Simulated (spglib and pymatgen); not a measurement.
# Y3Ge4 in Cmcm

Space group Cmcm (No. 63); a = 4.072 Å, b = 10.667 Å, c = 14.266 Å, α = β = γ = 90.00°

```tsv
atom	site	symmetry	x	y	z
Y	4c	m2m	0.0000	0.0459	0.7500
Y	8f	m..	0.0000	0.6693	0.0964
Ge	4c	m2m	0.0000	0.2274	0.2500
Ge	4a	2/m..	0.0000	0.0000	0.0000
Ge	8f	m..	0.0000	0.3800	0.1090
```

The cell is strained by -3 % along [001]; perpendicular directions and fractional coordinates are kept.

### Question
Which space group has the crystal after this change?

### Answer
Orthorhombic, point group mmm (order 8, from 8), Pearson symbol oS28. Geometry alone; nothing is said of energy. Sites in one of the equivalent settings:

Space group Cmcm (No. 63); a = 4.0723 Å, b = 10.6667 Å, c = 13.8378 Å, α = β = γ = 90.00°

```json
[
 {"atom": "Y", "site": "4c", "symmetry": "m2m", "x": "0.0000", "y": "0.0459", "z": "0.7500"},
 {"atom": "Y", "site": "8f", "symmetry": "m..", "x": "0.0000", "y": "0.6693", "z": "0.0964"},
 {"atom": "Ge", "site": "4c", "symmetry": "m2m", "x": "0.0000", "y": "0.2274", "z": "0.2500"},
 {"atom": "Ge", "site": "4a", "symmetry": "2/m..", "x": "0.0000", "y": "0.0000", "z": "0.0000"},
 {"atom": "Ge", "site": "8f", "symmetry": "m..", "x": "0.0000", "y": "0.3800", "z": "0.1090"}
]
```

Structure: Materials Project mp-17381, relaxed with DFT. Analysis: spglib and pymatgen, 0.01 Å.
